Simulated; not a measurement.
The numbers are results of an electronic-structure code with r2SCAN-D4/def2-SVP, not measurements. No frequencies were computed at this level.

Input for the program:
```yaml
crystal:
  periodic: [false, false, false]
  atoms:
    - { symbol: W, position_ang: [0.101219, -0.074611, 0.047967] }
    - { symbol: F, position_ang: [-1.628278, 0.337299, 0.713147] }
    - { symbol: F, position_ang: [-0.362731, 1.018245, -1.433227] }
    - { symbol: C, position_ang: [0.454485, -1.333277, 1.932781] }
    - { symbol: H, position_ang: [-0.375729, -1.144902, 2.639976] }
    - { symbol: H, position_ang: [1.356765, -1.133795, 2.532641] }
    - { symbol: H, position_ang: [0.457291, -2.429592, 1.824431] }
    - { symbol: C, position_ang: [0.828455, 1.808689, 1.04598] }
    - { symbol: H, position_ang: [1.067312, 2.585881, 0.299382] }
    - { symbol: H, position_ang: [1.691489, 1.810979, 1.724567] }
    - { symbol: H, position_ang: [0.010984, 2.250484, 1.643455] }
    - { symbol: C, position_ang: [-0.853815, -1.786939, -1.06081] }
    - { symbol: H, position_ang: [-1.883259, -1.95013, -0.695722] }
    - { symbol: H, position_ang: [-0.409774, -2.790936, -1.075892] }
    - { symbol: H, position_ang: [-0.982851, -1.530957, -2.127185] }
    - { symbol: C, position_ang: [2.13943, -0.455263, -0.93128] }
    - { symbol: H, position_ang: [2.403504, -1.492044, -1.193684] }
    - { symbol: H, position_ang: [3.038609, -0.085944, -0.412933] }
    - { symbol: H, position_ang: [2.163912, 0.073591, -1.9032] }
basis:
  gaussian: { orbitals: def2-svp }
hamiltonian:
  xc: r2scan
  dispersion: d4
relax:
  max_steps: 150
```

Output:

```
[...]
reference -11592.81398447 eV, -426.0280560378 hartree; 34, 34 occupied and 142, 142 virtual orbitals, 1931 factors
relax step   7: F+E_penalty+E_count = -11592.93938100 eV  Δ(F+E_penalty+E_count) = -2.331e-1 eV  max|allowed force component| = 9.793e-1 eV/Å  Δτ_max = 0.1951 Å  (40 SCF iters, accepted)
these checks for a lower state are left out or cut short: starts, cluster_reference, orbital_swaps, neighbouring_geometries, increment
1931 factors; their error is unknown
mean field -11593.00856918 eV, -426.0352068940 hartree, gradient 1.6e-5 eV, S^2 0.000000; 0 other end points of the search recorded, 0 dependent functions left out
reference -11593.00859166 eV, -426.0352077202 hartree; 34, 34 occupied and 142, 142 virtual orbitals, 1931 factors
relax step   8: F+E_penalty+E_count = -11593.13404400 eV  Δ(F+E_penalty+E_count) = -1.947e-1 eV  max|allowed force component| = 8.406e-1 eV/Å  Δτ_max = 0.1934 Å  (40 SCF iters, accepted)
these checks for a lower state are left out or cut short: starts, cluster_reference, orbital_swaps, neighbouring_geometries, increment
1931 factors; their error is unknown
mean field evaluation 96: about -11592.9043 eV, gradient 4.0e1 eV
mean field -11593.16838130 eV, -426.0410798812 hartree, gradient 1.6e-5 eV, S^2 0.000000; 0 other end points of the search recorded, 0 dependent functions left out
reference -11593.16840345 eV, -426.0410806949 hartree; 34, 34 occupied and 142, 142 virtual orbitals, 1931 factors
relax step   9: F+E_penalty+E_count = -11593.29362071 eV  Δ(F+E_penalty+E_count) = -1.596e-1 eV  max|allowed force component| = 8.497e-1 eV/Å  Δτ_max = 0.1949 Å  (40 SCF iters, accepted)
these checks for a lower state are left out or cut short: starts, cluster_reference, orbital_swaps, neighbouring_geometries, increment
1931 factors; their error is unknown
mean field -11593.26417549 eV, -426.0446002526 hartree, gradient 1.4e-5 eV, S^2 0.000000; 0 other end points of the search recorded, 0 dependent functions left out
reference -11593.26419742 eV, -426.0446010583 hartree; 34, 34 occupied and 142, 142 virtual orbitals, 1931 factors
relax step  10: F+E_penalty+E_count = -11593.38928507 eV  Δ(F+E_penalty+E_count) = -9.566e-2 eV  max|allowed force component| = 4.898e-1 eV/Å  Δτ_max = 0.1957 Å  (40 SCF iters, accepted)
these checks for a lower state are left out or cut short: starts, cluster_reference, orbital_swaps, neighbouring_geometries, increment
1931 factors; their error is unknown
mean field -11593.34998323 eV, -426.0477536288 hartree, gradient 1.6e-5 eV, S^2 0.000000; 0 other end points of the search recorded, 0 dependent functions left out
reference -11593.35000497 eV, -426.0477544276 hartree; 34, 34 occupied and 142, 142 virtual orbitals, 1931 factors
relax step  11: F+E_penalty+E_count = -11593.47496400 eV  Δ(F+E_penalty+E_count) = -8.568e-2 eV  max|allowed force component| = 5.261e-1 eV/Å  Δτ_max = 0.1952 Å  (41 SCF iters, accepted)
these checks for a lower state are left out or cut short: starts, cluster_reference, orbital_swaps, neighbouring_geometries, increment
1931 factors; their error is unknown
mean field -11593.42454567 eV, -426.0504937480 hartree, gradient 1.6e-5 eV, S^2 0.000000; 0 other end points of the search recorded, 0 dependent functions left out
reference -11593.42456725 eV, -426.0504945409 hartree; 34, 34 occupied and 142, 142 virtual orbitals, 1931 factors
relax step  12: F+E_penalty+E_count = -11593.54952107 eV  Δ(F+E_penalty+E_count) = -7.456e-2 eV  max|allowed force component| = 3.542e-1 eV/Å  Δτ_max = 0.1943 Å  (41 SCF iters, accepted)
these checks for a lower state are left out or cut short: starts, cluster_reference, orbital_swaps, neighbouring_geometries, increment
1931 factors; their error is unknown
mean field evaluation 128: about -11593.3541 eV, gradient 2.4e1 eV
mean field -11593.47496182 eV, -426.0523465074 hartree, gradient 1.5e-5 eV, S^2 0.000000; 0 other end points of the search recorded, 0 dependent functions left out
reference -11593.47498330 eV, -426.0523472967 hartree; 34, 34 occupied and 142, 142 virtual orbitals, 1931 factors
relax step  13: F+E_penalty+E_count = -11593.59985516 eV  Δ(F+E_penalty+E_count) = -5.033e-2 eV  max|allowed force component| = 3.910e-1 eV/Å  Δτ_max = 0.1969 Å  (41 SCF iters, accepted)
these checks for a lower state are left out or cut short: starts, cluster_reference, orbital_swaps, neighbouring_geometries, increment
1931 factors; their error is unknown
mean field -11593.49880687 eV, -426.0532227967 hartree, gradient 1.5e-5 eV, S^2 0.000000; 0 other end points of the search recorded, 0 dependent functions left out
reference -11593.49882824 eV, -426.0532235821 hartree; 34, 34 occupied and 142, 142 virtual orbitals, 1931 factors
relax step  14: F+E_penalty+E_count = -11593.62358198 eV  Δ(F+E_penalty+E_count) = -2.373e-2 eV  max|allowed force component| = 3.250e-1 eV/Å  Δτ_max = 0.2000 Å  (41 SCF iters, accepted)
these checks for a lower state are left out or cut short: starts, cluster_reference, orbital_swaps, neighbouring_geometries, increment
1931 factors; their error is unknown
mean field -11593.51248272 eV, -426.0537253751 hartree, gradient 2.3e-5 eV, S^2 0.000000; 0 other end points of the search recorded, 0 dependent functions left out
reference -11593.51250409 eV, -426.0537261602 hartree; 34, 34 occupied and 142, 142 virtual orbitals, 1931 factors
relax step  15: F+E_penalty+E_count = -11593.63723606 eV  Δ(F+E_penalty+E_count) = -1.365e-2 eV  max|allowed force component| = 1.321e-1 eV/Å  Δτ_max = 0.0540 Å  (34 SCF iters, accepted)
these checks for a lower state are left out or cut short: starts, cluster_reference, orbital_swaps, neighbouring_geometries, increment
1931 factors; their error is unknown
mean field -11593.51967097 eV, -426.0539895383 hartree, gradient 9.8e-6 eV, S^2 0.000000; 0 other end points of the search recorded, 0 dependent functions left out
reference -11593.51969230 eV, -426.0539903220 hartree; 34, 34 occupied and 142, 142 virtual orbitals, 1931 factors
relax step  16: F+E_penalty+E_count = -11593.64435748 eV  Δ(F+E_penalty+E_count) = -7.121e-3 eV  max|allowed force component| = 1.041e-1 eV/Å  Δτ_max = 0.1052 Å  (34 SCF iters, accepted)
these checks for a lower state are left out or cut short: starts, cluster_reference, orbital_swaps, neighbouring_geometries, increment
1931 factors; their error is unknown
mean field evaluation 160: about -11593.5210 eV, gradient 3.1e-1 eV
mean field -11593.52125712 eV, -426.0540478282 hartree, gradient 1.6e-5 eV, S^2 0.000000; 0 other end points of the search recorded, 0 dependent functions left out
reference -11593.52127841 eV, -426.0540486107 hartree; 34, 34 occupied and 142, 142 virtual orbitals, 1931 factors
relax step  17: F+E_penalty+E_count = -11593.64594871 eV  Δ(F+E_penalty+E_count) = -1.591e-3 eV  max|allowed force component| = 9.404e-2 eV/Å  Δτ_max = 0.0277 Å  (34 SCF iters, accepted)
these checks for a lower state are left out or cut short: starts, cluster_reference, orbital_swaps, neighbouring_geometries, increment
1931 factors; their error is unknown
mean field -11593.52073027 eV, -426.0540284669 hartree, gradient 1.4e-5 eV, S^2 0.000000; 0 other end points of the search recorded, 0 dependent functions left out
reference -11593.52075152 eV, -426.0540292476 hartree; 34, 34 occupied and 142, 142 virtual orbitals, 1931 factors
relax step  18: F+E_penalty+E_count = -11593.64542248 eV  Δ(F+E_penalty+E_count) = +5.262e-4 eV  max|allowed force component| = 6.207e-2 eV/Å  Δτ_max = 0.0881 Å  (33 SCF iters, rejected (line search))
these checks for a lower state are left out or cut short: starts, cluster_reference, orbital_swaps, neighbouring_geometries, increment
1931 factors; their error is unknown
mean field -11593.52261290 eV, -426.0540976521 hartree, gradient 1.5e-5 eV, S^2 0.000000; 0 other end points of the search recorded, 0 dependent functions left out
reference -11593.52263416 eV, -426.0540984334 hartree; 34, 34 occupied and 142, 142 virtual orbitals, 1931 factors
relax step  19: F+E_penalty+E_count = -11593.64731152 eV  Δ(F+E_penalty+E_count) = -1.363e-3 eV  max|allowed force component| = 2.648e-2 eV/Å  Δτ_max = 0.0431 Å  (34 SCF iters, accepted)
these checks for a lower state are left out or cut short: starts, cluster_reference, orbital_swaps, neighbouring_geometries, increment
1931 factors; their error is unknown
mean field -11593.52289978 eV, -426.0541081950 hartree, gradient 1.5e-5 eV, S^2 0.000000; 0 other end points of the search recorded, 0 dependent functions left out
reference -11593.52292103 eV, -426.0541089758 hartree; 34, 34 occupied and 142, 142 virtual orbitals, 1931 factors
relax step  20: F+E_penalty+E_count = -11593.64759135 eV  Δ(F+E_penalty+E_count) = -2.798e-4 eV  max|allowed force component| = 2.606e-2 eV/Å  Δτ_max = 0.0269 Å  (36 SCF iters, accepted)
these checks for a lower state are left out or cut short: starts, cluster_reference, orbital_swaps, neighbouring_geometries, increment
1931 factors; their error is unknown
mean field evaluation 192: about -11593.5231 eV, gradient 1.5e-5 eV
mean field -11593.52313199 eV, -426.0541167284 hartree, gradient 1.5e-5 eV, S^2 0.000000; 0 other end points of the search recorded, 0 dependent functions left out
reference -11593.52315323 eV, -426.0541175088 hartree; 34, 34 occupied and 142, 142 virtual orbitals, 1931 factors
relax step  21: F+E_penalty+E_count = -11593.64781433 eV  Δ(F+E_penalty+E_count) = -2.230e-4 eV  max|allowed force component| = 2.360e-2 eV/Å  Δτ_max = 0.0344 Å  (35 SCF iters, accepted)
these checks for a lower state are left out or cut short: starts, cluster_reference, orbital_swaps, neighbouring_geometries, increment
1931 factors; their error is unknown
mean field -11593.52325187 eV, -426.0541211338 hartree, gradient 1.4e-5 eV, S^2 0.000000; 0 other end points of the search recorded, 0 dependent functions left out
reference -11593.52327310 eV, -426.0541219141 hartree; 34, 34 occupied and 142, 142 virtual orbitals, 1931 factors
relax step  22: F+E_penalty+E_count = -11593.64792539 eV  Δ(F+E_penalty+E_count) = -1.111e-4 eV  max|allowed force component| = 1.136e-2 eV/Å  Δτ_max = 0.0213 Å  (35 SCF iters, accepted)
these checks for a lower state are left out or cut short: starts, cluster_reference, orbital_swaps, neighbouring_geometries, increment
1931 factors; their error is unknown
mean field -11593.52328792 eV, -426.0541224586 hartree, gradient 1.5e-5 eV, S^2 0.000000; 0 other end points of the search recorded, 0 dependent functions left out
reference -11593.52330915 eV, -426.0541232389 hartree; 34, 34 occupied and 142, 142 virtual orbitals, 1931 factors
relax step  23: F+E_penalty+E_count = -11593.64796100 eV  Δ(F+E_penalty+E_count) = -3.561e-5 eV  max|allowed force component| = 1.149e-2 eV/Å  Δτ_max = 0.0148 Å  (36 SCF iters, accepted)
these checks for a lower state are left out or cut short: starts, cluster_reference, orbital_swaps, neighbouring_geometries, increment
1931 factors; their error is unknown
mean field -11593.52330008 eV, -426.0541229057 hartree, gradient 1.5e-5 eV, S^2 0.000000; 0 other end points of the search recorded, 0 dependent functions left out
reference -11593.52332132 eV, -426.0541236860 hartree; 34, 34 occupied and 142, 142 virtual orbitals, 1931 factors
relax step  24: F+E_penalty+E_count = -11593.64797516 eV  Δ(F+E_penalty+E_count) = -1.417e-5 eV  max|allowed force component| = 5.165e-3 eV/Å  Δτ_max = 0.0036 Å  (37 SCF iters, accepted)
1931 factors; their error is unknown
mean field evaluation 224: about -11593.6131 eV, gradient 3.6e-1 eV
mean field -11593.52330008 eV, -426.0541229057 hartree, gradient 2.1e-5 eV, S^2 0.000000; 1 other end points of the search recorded, 0 dependent functions left out
reference -11593.52332132 eV, -426.0541236860 hartree; 34, 34 occupied and 142, 142 virtual orbitals, 1931 factors
Total energy: -11593.64799640 eV, -426.0587054108 hartree
Atom 0 at    -0.238677    -0.217792     0.196251 Å, force    -0.005165     0.002686     0.004564 eV/Å
Atom 1 at    -1.678060    -1.112660     1.034277 Å, force     0.002845     0.001045    -0.000982 eV/Å
Atom 2 at    -1.348566     1.182849    -0.413153 Å, force    -0.000867     0.000139    -0.000932 eV/Å
Atom 3 at     0.608892    -0.835441     2.072366 Å, force    -0.000026     0.001108    -0.000174 eV/Å
Atom 4 at    -0.063778    -0.447793     2.857781 Å, force    -0.000269     0.000025    -0.000209 eV/Å
Atom 5 at     1.645967    -0.559095     2.293007 Å, force    -0.000254    -0.000982     0.000859 eV/Å
Atom 6 at     0.512731    -1.938078     2.067162 Å, force     0.000557    -0.001949     0.000194 eV/Å
Atom 7 at     0.926526     1.540635     0.631314 Å, force     0.000742    -0.000373    -0.001208 eV/Å
Atom 8 at     1.015696     2.091587    -0.322837 Å, force     0.000220    -0.000151     0.000395 eV/Å
Atom 9 at     1.918421     1.414534     1.079586 Å, force    -0.000197     0.000657    -0.000572 eV/Å
Atom 10 at     0.283816     2.139405     1.302768 Å, force    -0.000214    -0.001322    -0.000525 eV/Å
Atom 11 at    -0.541321    -1.356361    -1.573178 Å, force    -0.000156     0.002380     0.000587 eV/Å
Atom 12 at    -1.623252    -1.217102    -1.753569 Å, force     0.000463     0.000442     0.000630 eV/Å
Atom 13 at    -0.349142    -2.425512    -1.390035 Å, force     0.000984    -0.001522    -0.000667 eV/Å
Atom 14 at     0.023073    -1.028904    -2.457503 Å, force     0.000818    -0.001009    -0.001338 eV/Å
Atom 15 at     1.770888    -0.805899    -0.396478 Å, force     0.000024    -0.000883    -0.000520 eV/Å
Atom 16 at     1.805460    -1.894692    -0.574395 Å, force     0.000868     0.000337     0.000552 eV/Å
Atom 17 at     2.585936    -0.535471     0.286936 Å, force     0.000318    -0.000583    -0.000637 eV/Å
Atom 18 at     1.962409    -0.317429    -1.369905 Å, force    -0.000691    -0.000047    -0.000017 eV/Å
Dipole moment:     0.343807    -0.129727    -0.120927 e Å
```

Cost: about 7 core-minutes (a rough figure).
